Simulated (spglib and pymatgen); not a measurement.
## Rb3CoF6 structure problem

```cif
data_Co4F24Rb12
_chemical_formula_sum 'Rb12 Co4 F24'
_space_group_name_H-M_alt 'Fm-3m'
_space_group_IT_number 225
_space_group_name_Hall '-F 4 2 3'
_cell_length_a 8.86535
_cell_length_b 8.86535
_cell_length_c 8.86535
_cell_angle_alpha 90.000
_cell_angle_beta 90.000
_cell_angle_gamma 90.000
loop_
_atom_site_label
_atom_site_type_symbol
_atom_site_symmetry_multiplicity
_atom_site_Wyckoff_symbol
_atom_site_fract_x
_atom_site_fract_y
_atom_site_fract_z
_atom_site_occupancy
Rb1 Rb 8 c 0.25000 0.25000 0.25000 1
Rb2 Rb 4 b 0.50000 0.50000 0.50000 1
Co1 Co 4 a 0.00000 0.00000 0.00000 1
F1 F 24 e 0.00000 0.00000 0.20808 1
```

Question: Treat the ions as point charges Rb +1, Co +3, F -1: what are the Madelung potentials and the lattice sum per formula unit?

Answer: Ewald energy -97.59 eV per Rb3CoF6 (-9416 kJ/mol). Potentials: Rb (8c) -8.60 V, Rb (4b) -10.37 V, Co (4a) -32.25 V, F (24e) 11.81 V (zero of potential: the cell average). This is the point-charge term alone, without repulsion, polarisation or covalency.

Structure: Materials Project mp-1113630, relaxed with DFT. By spglib and pymatgen, symprec 0.01 Å.
